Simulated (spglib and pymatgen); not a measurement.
Given:

```
YbFeSi
1.0
    4.10586     0.00000     0.00000
    0.00000     4.10586     0.00000
    0.00000     0.00000     6.47445
Yb Fe Si
2 2 2
Direct
  0.00000   0.50000   0.31793
  0.50000   0.00000   0.68207
  0.00000   0.00000   0.00000
  0.50000   0.50000   0.00000
  0.00000   0.50000   0.83309
  0.50000   0.00000   0.16691
```

Determine the space group and list the independent atoms.

Tetragonal, point group 4/mmm, Pearson symbol tP6; the primitive cell holds 6 atoms. Sites, in one of the equivalent choices of origin:

Space group P4/nmm, origin choice 1 (No. 129); a = 4.1059 Å, b = 4.1059 Å, c = 6.4745 Å, α = 90.00°, β = 90.00°, γ = 90.00°

```csv
atom,site,symmetry,x,y,z
Yb,2c,4mm,0.0000,0.5000,0.3179
Fe,2a,-4m2,0.0000,0.0000,0.0000
Si,2c,4mm,0.5000,0.0000,0.1669
```

The structure is the DFT-relaxed one (GGA, GGA+U or r2SCAN) of Materials Project entry mp-1072082. Worked out with spglib and pymatgen to 0.01 Å.
